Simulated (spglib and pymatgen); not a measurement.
# HoGa₃ structure problem

HoGa3: hexagonal, a = 6.2258 Å, b = 6.2258 Å, c = 4.4795 Å, α = 90.00°, β = 90.00°, γ = 120.00°.

Question: Give the spacings of the planes (210) and (111) and the angle between them.

Answer: d(210) = 2.038 Å, d(111) = 2.556 Å, angle between normals 36.3°; both lie in the zone [1 -2 1].

Question: Give the spacings of the planes (-1 3 0) and (-1 0 2) and the angle between them.

Answer: d(-1 3 0) = 2.038 Å, d(-1 0 2) = 2.068 Å, angle between normals 94.2°; both lie in the zone [623].

Question: Compute d for (322) and (2 1 -2) and their interplanar angle.

Answer: d(322) = 1.083 Å, d(2 1 -2) = 1.507 Å, angle between normals 71.3°; both lie in the zone [-6 10 -1].

The structure is the DFT-relaxed one (GGA, GGA+U or r2SCAN) of Materials Project entry mp-982557. Analysis: spglib and pymatgen, 0.01 Å.
